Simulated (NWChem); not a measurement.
```tsv
	SMILES	formula	geometry optimised at
A	C=[CH][Al]([Cl])[NH2]	C2H5AlClN	PBE0/def2-SVP
B	CN[SiH2]C	C2H9NSi	B3LYP/6-31G* (spherical d)
C	[Ti]([F])(=[O])[F]	TiOF2	PBE0/def2-SVP
D	[C](=C)([GeH3])Cl	C2H5ClGe	PBE0/def2-SVP
```

Rank by dipole moment, lowest first, as NWChem gives it at TPSS/pcseg-2. Flexible species stand in one conformer each, which need not be the lowest.

B (0.90 D), D (1.38 D), C (2.26 D), A (2.57 D)
